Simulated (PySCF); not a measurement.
Gas-phase reaction: 2 H₃SiCCH + C₄H₁₀ (n-butane) = 2 ethylsilane + C₄H₂

Computed with PySCF (xtb for GFN2) and rigid-rotor harmonic-oscillator thermochemistry at 1 bar. S°(298 K) at PBE0/def2-TZVP differs from the NASA 1993 table for C₄H₁₀ (n-butane) (-9 J/mol/K); whether the harmonic model or the table's entry is off was not settled. † marks an energy on the PBE0/def2-TZVP geometry and frequencies; other levels use their own. MP2 freezes the core. All species are closed-shell singlets. B3LYP is the form with VWN-RPA correlation. MP2 isn't extrapolated to the basis-set limit; its ΔH°(298 K) is 36.9 kJ in def2-SVP and 43.3 kJ in def2-TZVPP. The harmonic model lacks anharmonicity and excited electronic states, which grow with temperature; levels with a mode under 35 cm⁻¹ are left out. Internal rotation in C₄H₁₀ (n-butane), ethylsilane is treated as a harmonic vibration of one conformer, which makes the entropy rough.

ΔH° and ΔS° at 298 K: B3LYP/def2-TZVP† 32 kJ, 6 J/K; BLYP/def2-TZVP† 25 kJ, 6 J/K; GFN2-xTB 19 kJ, 7 J/K; M06-2X/def2-TZVP† 40 kJ, 6 J/K; MP2/def2-SVP† 37 kJ, 6 J/K; PBE/def2-TZVP† 16 kJ, 6 J/K.

With the heat capacities included, give log10 K (1 bar) at 600, 1000, 1400, 1800, 2500 K from B3LYP/def2-TZVP†, BLYP/def2-TZVP†, GFN2-xTB, M06-2X/def2-TZVP†, MP2/def2-SVP†, PBE/def2-TZVP†.


| T (K) | B3LYP/def2-TZVP† | BLYP/def2-TZVP† | GFN2-xTB | M06-2X/def2-TZVP† | MP2/def2-SVP† | PBE/def2-TZVP† |
|---|---|---|---|---|---|---|
| 600 | -2.4 | -1.7 | -1.2 | -3.0 | -2.8 | -1.0 |
| 1000 | -1.1 | -0.8 | -0.4 | -1.5 | -1.4 | -0.3 |
| 1400 | -0.5 | -0.3 | -0.1 | -0.8 | -0.7 | 0.0 |
| 1800 | -0.2 | 0.0 | 0.2 | -0.4 | -0.4 | 0.2 |
| 2500 | 0.1 | 0.3 | 0.4 | 0.0 | 0.0 | 0.5 |
